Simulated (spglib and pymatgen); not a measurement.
**Tl2Pd3Se2: a form to analyse**

```cif
data_Pd9Se6Tl6
_chemical_formula_sum 'Tl6 Pd9 Se6'
_space_group_name_H-M_alt 'R-3m :H'
_space_group_IT_number 166
_space_group_name_Hall '-R 3 2"'
_cell_length_a 5.85993
_cell_length_b 5.85993
_cell_length_c 15.08097
_cell_angle_alpha 90.000
_cell_angle_beta 90.000
_cell_angle_gamma 120.000
loop_
_atom_site_label
_atom_site_type_symbol
_atom_site_symmetry_multiplicity
_atom_site_Wyckoff_symbol
_atom_site_fract_x
_atom_site_fract_y
_atom_site_fract_z
_atom_site_occupancy
Tl1 Tl 3 a 0.00000 0.00000 0.00000 1
Tl2 Tl 3 b 0.00000 0.00000 0.50000 1
Pd1 Pd 9 e 0.00000 0.50000 0.00000 1
Se1 Se 6 c 0.00000 0.00000 0.21481 1
```

Question: Compute the powder pattern for Ag Kα radiation (λ = 0.560885 Å).

Answer: Simulated powder pattern, Ag Kα, λ = 0.560885 Å (kinematic, ideal powder, no thermal factors, no anomalous dispersion; the 30 strongest lines at most, above 1 %, up to 2θ = 30°):

```
2θ (°)  I/Imax (%)                    hkl
------  ----------  ---------------------
6.40            22                 (0003)
6.69           6.3             (1 0 -1 1)
7.64            16             (0 1 -1 2)
10.63           57             (1 0 -1 4)
10.98           69             (1 1 -2 0)
12.72           20             (1 1 -2 3)
12.81           37                 (0006)
12.87           30             (0 2 -2 1)
13.39           72             (2 0 -2 2)
15.31          100             (0 2 -2 4)
16.26          8.6             (1 0 -1 7)
16.61           25             (2 0 -2 5)
16.91           15             (1 1 -2 6)
18.26          6.6             (0 1 -1 8)
18.88           26             (2 1 -3 4)
19.09           17             (3 0 -3 0)
21.36           28             (2 0 -2 8)
22.07           40             (2 2 -4 0)
22.37          8.0            (1 0 -1 10)
22.58          6.6             (2 1 -3 7)
23.05          6.7  (3 0 -3 6)+(0 3 -3 6)
24.56           13             (1 3 -4 4)
24.99           24            (0 2 -2 10)
25.60           31             (2 2 -4 6)
25.91           11             (0 4 -4 2)
26.97           19             (4 0 -4 4)
27.37          8.8            (2 1 -3 10)
29.20          7.4             (3 2 -5 4)
29.34          9.4             (4 1 -5 0)
29.46          8.5             (2 2 -4 9)
```

The structure is the DFT-relaxed one (GGA, GGA+U or r2SCAN) of Materials Project entry mp-1077903. Analysis: spglib and pymatgen, 0.01 Å.
